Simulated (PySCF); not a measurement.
B3LYP has the VWN-RPA correlation part, as in Gaussian. 

Cartesian coordinates (Å):
```xyz
8

C      1.6256    -0.0302    -0.1055
B      0.2479     0.0222    -0.0770
C     -1.2774     0.0421    -0.0691
H      2.2506     0.7615     0.2931
H      2.1676    -0.8689    -0.5294
H     -1.6129    -0.8804    -0.5600
H     -1.6974     0.8733    -0.6396
H     -1.7043     0.0409     0.9359
```
Charge 0, multiplicity 1.

Task: Predict the LUMO, total energy, HOMO, HOMO–LUMO gap and dipole moment from B3LYP-D3(BJ)/def2-TZVP run with PySCF.

Result: 
The LUMO comes out as -0.91 eV. The total energy is -104.0766 Ha and the HOMO comes out as -5.97 eV. The HOMO–LUMO gap is 5.06 eV and the dipole moment is 1.72 D.
